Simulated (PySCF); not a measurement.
Al4Li, SMILES [Li-]123[Al]4[Al]1[Al]3[Al]24 (connectivity only; charge and spin as stated), charge -1, multiplicity 1.

The structure is a stationary point at ωB97X-D3(BJ)/def2-SVPD. The geometry has at least one imaginary mode, so it is a saddle point at that level.

Two levels are set side by side: PBE/def2-TZVPD (PySCF) and PBE0/def2-TZVPD (PySCF). Same geometry, gas phase. Differences are taken from unrounded values.

```
quantity                      PBE0
---------------------------  -----
orbital gap (eV)              2.31
highest occupied level (eV)  -0.82
lowest empty level (eV)       1.48
mean polarisability (bohr³)  342.5
```

Task: What does PBE give, and how far is it from PBE0? (Estimate from the structure and the level; the computed values follow.)

Result: 
```json
[
 {"quantity": "orbital gap (eV)", "PBE": "1.09", "PBE minus PBE0": "-1.21"},
 {"quantity": "highest occupied level (eV)", "PBE": "-0.14", "PBE minus PBE0": "0.68"},
 {"quantity": "lowest empty level (eV)", "PBE": "0.95", "PBE minus PBE0": "-0.54"},
 {"quantity": "mean polarisability (bohr³)", "PBE": "348.4", "PBE minus PBE0": "5.8"}
]
```

Without exact exchange PBE keeps part of each electron's self-repulsion, which lifts occupied levels and narrows the gap. Differences between two approximate levels are no errors against the true value.

Rough cost on one machine, each run with all the roots and properties that it gave: PBE0 against PBE within a factor of 2.
